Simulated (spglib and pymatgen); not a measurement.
Space group P2₁/m (No. 11); a = 4.500 Å, b = 5.078 Å, c = 8.564 Å, α = γ = 90.00°, β = 100.88°

```tsv
atom	site	symmetry	x	y	z
Ta	2e	m	0.6125	0.2500	0.3782
Ta	2e	m	0.2105	0.7500	0.1275
Ni	4f	1	0.7058	0.0013	0.1232
Ni	4f	1	0.1141	0.0026	0.3733
Ni	2e	m	0.2021	0.2500	0.1266
Ni	2e	m	0.3658	0.2500	0.6238
```

Q: Generate every atomic position in the conventional cell.

A: 16 atoms, in fractional coordinates:

```
atom       x       y       z
----  ------  ------  ------
Ta    0.3875  0.7500  0.6218
Ta    0.6125  0.2500  0.3782
Ta    0.2105  0.7500  0.1275
Ta    0.7895  0.2500  0.8725
Ni    0.2942  0.5013  0.8768
Ni    0.2942  0.9987  0.8768
Ni    0.7058  0.0013  0.1232
Ni    0.7058  0.4987  0.1232
Ni    0.1141  0.0026  0.3733
Ni    0.1141  0.4974  0.3733
Ni    0.8859  0.5026  0.6267
Ni    0.8859  0.9974  0.6267
Ni    0.2021  0.2500  0.1266
Ni    0.7979  0.7500  0.8734
Ni    0.3658  0.2500  0.6238
Ni    0.6342  0.7500  0.3762
```

The structure is the DFT-relaxed one (GGA, GGA+U or r2SCAN) of Materials Project entry mp-569776. Analysis: spglib and pymatgen, 0.01 Å.
